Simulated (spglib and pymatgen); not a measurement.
```
CELL_PARAMETERS angstrom
      4.85536     2.80324     3.95948
     -4.85536     2.80324     3.95948
      0.00000    -5.60649     3.95948
ATOMIC_POSITIONS crystal
  Sr 0.38819 0.11181 0.75000
  Sr 0.61181 0.88819 0.25000
  Sr 0.75000 0.38819 0.11181
  Sr 0.25000 0.61181 0.88819
  Sr 0.11181 0.75000 0.38819
  Sr 0.88819 0.25000 0.61181
  Cd 0.25000 0.25000 0.25000
  Cd 0.75000 0.75000 0.75000
  Ir 0.50000 0.50000 0.50000
  Ir 0.00000 0.00000 0.00000
  O  0.28251 0.94824 0.08361
  O  0.71749 0.05176 0.91639
  O  0.08361 0.28251 0.94824
  O  0.91639 0.71749 0.05176
  O  0.94824 0.08361 0.28251
  O  0.05176 0.91639 0.71749
  O  0.41639 0.55176 0.21749
  O  0.58361 0.44824 0.78251
  O  0.55176 0.21749 0.41639
  O  0.44824 0.78251 0.58361
  O  0.21749 0.41639 0.55176
  O  0.78251 0.58361 0.44824
```

**Question.** Convert this structure to an XYZ file.

**Answer.** 
```xyz
22
Lattice="4.8554 2.8032 3.9595 -4.8554 2.8032 3.9595 0.0000 -5.6065 3.9595" Properties=species:S:1:pos:R:3 pbc="T T T"
Sr     1.3419    -2.8032     4.9493
Sr    -1.3419     2.8032     6.9291
Sr     1.7567     2.5637     4.9493
Sr    -1.7567    -2.5637     6.9291
Sr    -3.0986     0.2395     4.9493
Sr     3.0986    -0.2395     6.9291
Cd     0.0000     0.0000     2.9696
Cd     0.0000     0.0000     8.9088
Ir     0.0000     0.0000     5.9392
Ir     4.8554     2.8032     3.9595
O     -3.2324     2.9813     5.2042
O      3.2324    -2.9813     6.6743
O     -0.9657    -4.2900     5.2042
O      0.9657     4.2900     6.6743
O      4.1981     1.3086     5.2042
O     -4.1981    -1.3086     6.6743
O     -0.6573     1.4946     4.6945
O      0.6573    -1.4946     7.1839
O      1.6230    -0.1781     4.6945
O     -1.6230     0.1781     7.1839
O     -0.9657    -1.3165     4.6945
O      0.9657     1.3165     7.1839
```

The structure is the DFT-relaxed one (GGA, GGA+U or r2SCAN) of Materials Project entry mp-15269. Analysis: spglib and pymatgen, 0.01 Å.
